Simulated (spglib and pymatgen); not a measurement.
The cell below is in an arbitrary setting: basis, origin, orientation and order of atoms are not standard.

```yaml
crystal:
  lattice:
    - [-0.20269, -5.76146, -3.80952]
    - [-2.81840, 6.03127, 1.85158]
    - [0.57964, 5.98915, -3.39735]
  atoms:
    - { symbol: Dy, position: [0.27760, 0.40304, 0.66708] }
    - { symbol: Dy, position: [0.77760, 0.40304, 0.16708] }
    - { symbol: Gd, position: [0.52760, 0.06970, 0.75041] }
    - { symbol: Gd, position: [0.02760, 0.06970, 0.25041] }
```

**Question.** What is the symmetry of this crystal? Give space group, standard cell and sites.

**Answer.** Hexagonal, point group -6m2, Pearson symbol hP2; the primitive cell holds 2 atoms. Sites, in one of the equivalent choices of origin:

Space group P-6m2 (No. 187); a = 3.6102 Å, b = 3.6102 Å, c = 5.8919 Å, α = 90.00°, β = 90.00°, γ = 120.00°

```tsv
atom	site	symmetry	x	y	z
Gd	1b	-6m2	0.0000	0.0000	0.5000
Dy	1c	-6m2	0.3333	0.6667	0.0000
```

Structure: Materials Project mp-1224750, relaxed with DFT. By spglib and pymatgen, symprec 0.01 Å.
